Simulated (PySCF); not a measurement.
Gas-phase reaction: SiH3 + CH → CH3SiH

Method: PySCF energies plus ideal-gas RRHO corrections (1 bar). † marks an energy on the PBE0/def2-TZVP geometry and frequencies; other levels use their own. Open shells (unrestricted): SiH3 (multiplicity 2), CH (multiplicity 2); the rest are closed-shell singlets. Spin-orbit splitting is ignored; it lowers the true energy and changes the entropy of CH. B3LYP is the form with VWN-RPA correlation. CH3SiH: computed as isolated molecules; such fragments, hydroxides, amides, oligomers or adducts are transient or little studied in the gas. Warning, spin contamination: CH (B3LYP/def2-TZVP†, PBE/def2-TZVP†, PBE0/def2-TZVP, ωB97M-V/def2-TZVP†).

PBE/def2-TZVP† gives ΔH°(298 K) = -599 kJ.

Q: What do B3LYP/def2-TZVP†, ωB97M-V/def2-TZVP†, PBE0/def2-TZVP give?

A: B3LYP/def2-TZVP†: -565 kJ; ωB97M-V/def2-TZVP†: -594 kJ; PBE0/def2-TZVP: -586 kJ. For scale, ΔH°(298 K) is -599 kJ at this level, -594 kJ at ωB97M-V/def2-TZVP†, and runs from -689 to -563 kJ over the 14 levels computed.
